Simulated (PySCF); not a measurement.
C₆H₇BO₂S, SMILES s1c(ccc1C=C)B(O)O, singlet (GFN2-xTB optimised geometry):

```
17

C     -2.393    -2.855    -0.002
C     -1.064    -2.893    -0.001
C     -0.205    -1.740     0.000
C      1.169    -1.740     0.000
C      1.717    -0.450     0.000
C      0.783     0.558     0.000
B      1.003     2.102    -0.005
O     -0.078     2.909    -0.020
O      2.241     2.675     0.007
S     -0.815    -0.113    -0.001
H     -2.925    -1.918    -0.002
H     -2.985    -3.753    -0.002
H     -0.544    -3.843     0.000
H      1.758    -2.640     0.000
H      2.779    -0.267     0.000
H      0.133     3.843    -0.022
H      2.985     2.077     0.019
```

Level of theory: B3LYP/def2-SVP (PySCF 2.14.0).

What are the frontier orbital energies and the dipole moment?

HOMO-2 -8.34 eV, HOMO-1 -6.95 eV, HOMO -6.01 eV, LUMO -1.50 eV, LUMO+1 0.50 eV; dipole moment 1.72 D.

Meta-Löwdin charges at B3LYP/def2-SVP: C1 -0.22, C2 -0.09, C3 -0.09, C4 -0.14, C5 -0.11, C6 -0.22, B7 0.40, O8 -0.48, O9 -0.49, S10 0.27, H11 0.10, H12 0.11, H13 0.10, H14 0.11, H15 0.09, H16 0.33, H17 0.33.
